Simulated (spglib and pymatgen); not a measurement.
Simulated powder pattern, Co Kα, λ = 1.79026 Å (kinematic, ideal powder, no thermal factors, no anomalous dispersion; the 14 strongest lines at most, above 1 %, up to 2θ = 90°):

```tsv
2θ (°)	I/Imax (%)
33.61	48
33.95	100
35.16	68
35.27	32
40.07	19
49.51	29
49.84	19
60.32	16
60.36	15
61.11	14
61.47	18
61.68	14
71.09	26
71.45	12
```

Task: To which candidate does the pattern belong?
(A) SmTiO3, Pnma (No. 62), a = 5.7483 Å, b = 7.7906 Å, c = 5.4358 Å, α = β = γ = 90.00°
(B) BaSm2O4, Pnma (No. 62), a = 10.5869 Å, b = 3.5614 Å, c = 12.3834 Å, α = β = γ = 90.00°
(C) SmMnO3, Pnma (No. 62), a = 5.6327 Å, b = 7.6700 Å, c = 5.3586 Å, α = β = γ = 90.00°
(D) Ba3SmB24, P4/mmm (No. 123), a = b = 4.2300 Å, c = 16.9455 Å, α = β = γ = 90.00°

Result: B, BaSm2O4, Pnma (No. 62), a = 10.5869 Å, b = 3.5614 Å, c = 12.3834 Å, α = β = γ = 90.00°

Other candidates: SmTiO3, DFT-relaxed, Materials Project mp-22416; SmMnO3, DFT-relaxed, Materials Project mp-22203; Ba3SmB24, DFT-relaxed, Materials Project mp-1228060.

Coordinates from mp-17960 of the Materials Project (computed, not measured). By spglib and pymatgen, symprec 0.01 Å.
